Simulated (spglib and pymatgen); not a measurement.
Total pair distribution g(r) of the ideal crystal, all pairs weighted alike, broadened by a Gaussian of σ = 0.08 Å:

```json
[
 {"r (Å)": "2.2", "g(r)": "0.00"},
 {"r (Å)": "2.3", "g(r)": "0.01"},
 {"r (Å)": "2.4", "g(r)": "0.30"},
 {"r (Å)": "2.5", "g(r)": "2.03"},
 {"r (Å)": "2.6", "g(r)": "3.53"},
 {"r (Å)": "2.7", "g(r)": "1.64"},
 {"r (Å)": "2.8", "g(r)": "0.92"},
 {"r (Å)": "2.9", "g(r)": "3.78"},
 {"r (Å)": "3.0", "g(r)": "5.20"},
 {"r (Å)": "3.1", "g(r)": "2.20"},
 {"r (Å)": "3.2", "g(r)": "0.33"},
 {"r (Å)": "3.3", "g(r)": "0.02"},
 {"r (Å)": "3.4", "g(r)": "0.00"},
 {"r (Å)": "3.5", "g(r)": "0.02"},
 {"r (Å)": "3.6", "g(r)": "0.17"},
 {"r (Å)": "3.7", "g(r)": "0.37"},
 {"r (Å)": "3.8", "g(r)": "0.29"},
 {"r (Å)": "3.9", "g(r)": "0.08"},
 {"r (Å)": "4.0", "g(r)": "0.21"},
 {"r (Å)": "4.1", "g(r)": "1.18"},
 {"r (Å)": "4.2", "g(r)": "1.79"},
 {"r (Å)": "4.3", "g(r)": "1.13"},
 {"r (Å)": "4.4", "g(r)": "0.37"},
 {"r (Å)": "4.5", "g(r)": "0.06"},
 {"r (Å)": "4.6", "g(r)": "0.27"},
 {"r (Å)": "4.7", "g(r)": "0.97"},
 {"r (Å)": "4.8", "g(r)": "1.78"},
 {"r (Å)": "4.9", "g(r)": "2.36"},
 {"r (Å)": "5.0", "g(r)": "1.55"},
 {"r (Å)": "5.1", "g(r)": "2.20"},
 {"r (Å)": "5.2", "g(r)": "2.26"},
 {"r (Å)": "5.3", "g(r)": "0.82"},
 {"r (Å)": "5.4", "g(r)": "0.19"},
 {"r (Å)": "5.5", "g(r)": "0.54"},
 {"r (Å)": "5.6", "g(r)": "1.26"},
 {"r (Å)": "5.7", "g(r)": "1.14"},
 {"r (Å)": "5.8", "g(r)": "0.70"},
 {"r (Å)": "5.9", "g(r)": "0.85"},
 {"r (Å)": "6.0", "g(r)": "0.62"}
]
```

### Question
Pick the candidate that matches the pair distribution.
A) CeAl6Pd, P4/mmm (No. 123), a = b = 4.2869 Å, c = 8.3319 Å, α = β = γ = 90.00°
B) CePd2Pt, P4/mmm (No. 123), a = b = 4.1402 Å, c = 4.1525 Å, α = β = γ = 90.00°
C) SmAl3Pd2, P6/mmm (No. 191), a = b = 5.4254 Å, c = 4.1929 Å, α = β = 90.00°, γ = 120.00°
D) CeAl2Pd5, I4/mmm (No. 139), a = b = 4.1631 Å, c = 14.9187 Å, α = β = γ = 90.00°

### Answer
D, CeAl2Pd5, I4/mmm (No. 139), a = b = 4.1631 Å, c = 14.9187 Å, α = β = γ = 90.00°

Other candidates: CePd2Pt, DFT-relaxed, Materials Project mp-1226474; CeAl6Pd, DFT-relaxed, Materials Project mp-1213784; SmAl3Pd2, DFT-relaxed, Materials Project mp-11539.

Coordinates from mp-1025445 of the Materials Project (computed, not measured). Analysis: spglib and pymatgen, 0.01 Å.
